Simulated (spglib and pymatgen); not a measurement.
The cell below is in an arbitrary setting: basis, origin, orientation and order of atoms are not standard.

```yaml
crystal:
  lattice:
    - [-5.26784, 2.49347, -3.84071]
    - [-0.83950, -0.97615, 6.86010]
    - [-7.25546, 9.14727, -3.13715]
  atoms:
    - { symbol: Cl, position: [0.54749, 0.59878, 0.53693] }
    - { symbol: Cl, position: [0.02923, 0.11704, 0.05519] }
    - { symbol: Cl, position: [0.51097, 0.59878, 0.05519] }
    - { symbol: Cl, position: [0.02923, 0.59878, 0.05519] }
    - { symbol: Cl, position: [0.54749, 0.11704, 0.53693] }
    - { symbol: Cl, position: [0.06575, 0.11704, 0.53693] }
    - { symbol: Tl, position: [0.53836, 0.10791, 0.04606] }
    - { symbol: Tl, position: [0.03836, 0.60791, 0.54606] }
    - { symbol: W, position: [0.78836, 0.35791, 0.29606] }
```

### Question
What is the symmetry of this crystal? Give space group, standard cell and sites.

### Answer
Cubic, point group m-3m, Pearson symbol cF36; the primitive cell holds 9 atoms. Sites, in one of the equivalent choices of origin:

Space group Fm-3m (No. 225); a = b = c = 9.8710 Å, α = β = γ = 90.00°

```csv
atom,site,symmetry,x,y,z
Tl,8c,-43m,0.2500,0.2500,0.2500
W,4a,m-3m,0.0000,0.0000,0.0000
Cl,24e,4m.m,0.0000,0.0000,0.2409
```

Coordinates from mp-29556 of the Materials Project (computed, not measured). By spglib and pymatgen, symprec 0.01 Å.
